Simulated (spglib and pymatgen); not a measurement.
NdSiPt$_{3}$ in P4mm

Space group P4mm (No. 99); a = 4.098 Å, b = 4.098 Å, c = 5.452 Å, α = 90.00°, β = 90.00°, γ = 90.00°

```json
[
 {"atom": "Nd", "site": "1b", "symmetry": "4mm", "x": "0.5000", "y": "0.5000", "z": "0.6995"},
 {"atom": "Si", "site": "1a", "symmetry": "4mm", "x": "0.0000", "y": "0.0000", "z": "0.9687"},
 {"atom": "Pt", "site": "2c", "symmetry": "2mm.", "x": "0.0000", "y": "0.5000", "z": "0.1955"},
 {"atom": "Pt", "site": "1a", "symmetry": "4mm", "x": "0.0000", "y": "0.0000", "z": "0.5490"}
]
```

Q: How many optical modes are there at Γ, of which symmetry, and which show in IR and Raman spectra?

A: Point group 4mm, 5 atoms in the primitive cell, 15 modes. Γ = 4A1 + B1 + 5E. Acoustic: A1 + E. IR active: 3A1 + 4E. Raman active: 3A1 + B1 + 4E. Silent: none. (Labels as in phonopy's character tables, standard setting.)

Q: State what symmetry allows for the dielectric, piezoelectric and elastic tensors.

A: 
```
Property                                                                               Result
------------------------  -------------------------------------------------------------------
Point group                                                                               4mm
Centre of inversion                                                                        no
Chiral (Sohncke) group                                                                     no
Spontaneous polarisation                                                allowed, components z
Dielectric tensor                                       2 independent; non-zero ε11, ε22, ε33
Piezoelectric tensor                          3 independent; non-zero d15, d24, d31, d32, d33
Elastic tensor            6 independent; non-zero C11, C12, C13, C22, C23, C33, C44, C55, C66
```

(Cartesian frame: a along x, b in the xy plane; Voigt indices.)

Structure: Materials Project mp-1206778, relaxed with DFT. (spglib and pymatgen; tolerance 0.01 Å.)
